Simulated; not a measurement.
The pair A = PH3 (SMILES P) (first 4 atoms), B = C2H6O (SMILES COC); geometry from B3LYP-D3(BJ)/def2-TZVP.
(charge 0, multiplicity 1):
```
atom    x (Å)    y (Å)   z (Å)
----  -------  -------  ------
P     -0.3850  -0.4293  1.4740
H     -0.7649  -0.4830  0.1054
H     -1.2114   0.6855  1.7543
H      0.7605   0.3630  1.2205
C      1.6782  -0.1581  4.4546
O      0.5432   0.6547  4.2461
C     -0.5546   0.2600  5.0405
H      1.4707  -1.2045  4.1987
H      2.0151  -0.1103  5.4980
H      2.4700   0.2161  3.8075
H     -0.8633  -0.7674  4.8107
H     -1.3778   0.9372  4.8181
H     -0.3156   0.3252  6.1097
```

MP2 and its Hartree–Fock in aug-cc-pV(T+d)Z are density fitted.

Programs: an electronic-structure code.

Total energies (hartree), monomers frozen at their geometry in the pair:

```
structure              HF/aug-cc-pV(T+d)Z  PBE/def2-TZVPPD  B3LYP/def2-TZVPPD
---------------------  ------------------  ---------------  -----------------
AB                           -496.6183466     -497.8772518       -498.2752440
A in the pair's basis        -342.4905644     -342.9841274       -343.1778748
B in the pair's basis        -154.1286918     -154.8916800       -155.0974440
A                            -342.4904749     -342.9840155       -343.1777684
B                            -154.1286243     -154.8916325       -155.0973910
```

Problem. Work out the interaction energy without and with the counterpoise correction, and the superposition error, for each level.

Solution. 
E(AB) − E(A) − E(B), times 627.509 kcal/mol, with the monomers in their own basis and then in the pair's basis:
- HF/aug-cc-pV(T+d)Z: 0.47 uncorrected, 0.57 corrected; the monomers gain 0.10 kcal/mol from borrowed functions
- PBE/def2-TZVPPD: -1.01 uncorrected, -0.91 corrected; the monomers gain 0.10 kcal/mol from borrowed functions
- B3LYP/def2-TZVPPD: -0.05 uncorrected, 0.05 corrected; the monomers gain 0.10 kcal/mol from borrowed functions
